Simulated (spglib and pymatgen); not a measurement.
**BaGe₂S₅ structure problem**

Input:

```yaml
crystal:
  lattice:
    - [0.00000, 7.54600, 7.54600]
    - [7.54600, 0.00000, 7.54600]
    - [7.54600, 7.54600, 0.00000]
  atoms:
    - { symbol: Ba, position: [0.62500, 0.62500, 0.12500] }
    - { symbol: Ba, position: [0.62500, 0.12500, 0.62500] }
    - { symbol: Ba, position: [0.62500, 0.62500, 0.62500] }
    - { symbol: Ba, position: [0.12500, 0.62500, 0.62500] }
    - { symbol: Ge, position: [0.91687, 0.91687, 0.91687] }
    - { symbol: Ge, position: [0.00061, 0.33313, 0.33313] }
    - { symbol: Ge, position: [0.91687, 0.91687, 0.24939] }
    - { symbol: Ge, position: [0.33313, 0.00061, 0.33313] }
    - { symbol: Ge, position: [0.24939, 0.91687, 0.91687] }
    - { symbol: Ge, position: [0.33313, 0.33313, 0.33313] }
    - { symbol: Ge, position: [0.91687, 0.24939, 0.91687] }
    - { symbol: Ge, position: [0.33313, 0.33313, 0.00061] }
    - { symbol: S, position: [0.42296, 0.07704, 0.07704] }
    - { symbol: S, position: [0.82704, 0.17296, 0.82704] }
    - { symbol: S, position: [0.07704, 0.42296, 0.42296] }
    - { symbol: S, position: [0.17296, 0.82704, 0.17296] }
    - { symbol: S, position: [0.07704, 0.42296, 0.07704] }
    - { symbol: S, position: [0.82704, 0.82704, 0.17296] }
    - { symbol: S, position: [0.42296, 0.07704, 0.42296] }
    - { symbol: S, position: [0.17296, 0.17296, 0.82704] }
    - { symbol: S, position: [0.07704, 0.07704, 0.42296] }
    - { symbol: S, position: [0.17296, 0.82704, 0.82704] }
    - { symbol: S, position: [0.42296, 0.42296, 0.07704] }
    - { symbol: S, position: [0.82704, 0.17296, 0.17296] }
    - { symbol: S, position: [0.41542, 0.41542, 0.41542] }
    - { symbol: S, position: [0.49626, 0.83458, 0.83458] }
    - { symbol: S, position: [0.41542, 0.41542, 0.75374] }
    - { symbol: S, position: [0.83458, 0.49626, 0.83458] }
    - { symbol: S, position: [0.75374, 0.41542, 0.41542] }
    - { symbol: S, position: [0.83458, 0.83458, 0.83458] }
    - { symbol: S, position: [0.41542, 0.75374, 0.41542] }
    - { symbol: S, position: [0.83458, 0.83458, 0.49626] }
```

What is the symmetry of this crystal? Give space group, standard cell and sites.

Cubic, point group m-3m, Pearson symbol cF128; the primitive cell holds 32 atoms. Sites, in one of the equivalent choices of origin:

Space group Fd-3m, origin choice 1 (No. 227); a = b = c = 15.092 Å, α = β = γ = 90.00°

```json
[
 {"atom": "Ba", "site": "16c", "symmetry": ".-3m", "x": "0.1250", "y": "0.1250", "z": "0.1250"},
 {"atom": "Ge", "site": "32e", "symmetry": ".3m", "x": "0.4169", "y": "0.4169", "z": "0.4169"},
 {"atom": "S", "site": "48f", "symmetry": "2.mm", "x": "0.0000", "y": "0.0000", "z": "0.3270"},
 {"atom": "S", "site": "32e", "symmetry": ".3m", "x": "0.3346", "y": "0.3346", "z": "0.3346"}
]
```

Coordinates from mp-28710 of the Materials Project (computed, not measured). (spglib and pymatgen; tolerance 0.01 Å.)
